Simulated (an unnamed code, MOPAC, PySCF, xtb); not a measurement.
Complex: CH5NSe (SMILES C[Se]N) (first 8 atoms) with CH4 (SMILES C); geometry from B3LYP-D3(BJ)/def2-TZVP, rigid monomers moved along the line of their centres of mass till N3···H13 is 3.21 Å.
(charge 0, multiplicity 1):
```tsv
atom	x (Å)	y (Å)	z (Å)
C	-1.5147	-0.5755	-0.8686
Se	-1.0160	-0.3729	1.0252
N	0.7173	-1.0390	1.0469
H	-1.4872	-1.6245	-1.1563
H	-2.5343	-0.2007	-0.9625
H	-0.8530	0.0149	-1.4988
H	0.7408	-2.0110	0.7644
H	1.3270	-0.4958	0.4482
C	0.1496	0.0106	4.9986
H	-0.1087	1.0442	4.7704
H	0.7030	-0.0265	5.9367
H	-0.7637	-0.5760	5.0927
H	0.7581	-0.3959	4.1923
```

Counterpoise-corrected where a basis set is named; no monomer relaxation. Rows marked so take none.

Frozen-core correlation. Filled d and f shells under p-block atoms count as core. Rows in STO-3G carry no dispersion term and start afresh at each structure; the Pople sets are all-electron and without relativity. The state that AM1, PM7 reach isn't checked; PM7 holds dispersion and hydrogen-bond terms.

Codes used: the unnamed code with Gaussian orbitals; MOPAC for AM1, PM7 (differences of heats of formation); PySCF for STO-3G rows, the dispersion terms; xtb for the GFN methods. Each number belongs to the level named beside it.

| level | interaction energy (meV) |
|---|---|
| AM1 | 3.1 |
| PM7 | -24.0 |
| GFN1-xTB | -30.8 |
| HF/STO-3G (no counterpoise) | -3.5 |
| r2SCAN/def2-TZVPPD | -21.3 |
| B3LYP-D3(BJ)/def2-TZVPPD | -40.2 |
| PBE0-D4/def2-TZVPPD | -45.4 |
| CCSD/aug-cc-pVDZ | -28.8 |
| CCSD(T)/aug-cc-pVDZ | (withheld) |

Task: Complete the blanks.

Result: 
- CCSD(T)/aug-cc-pVDZ, interaction energy (meV): -34.3
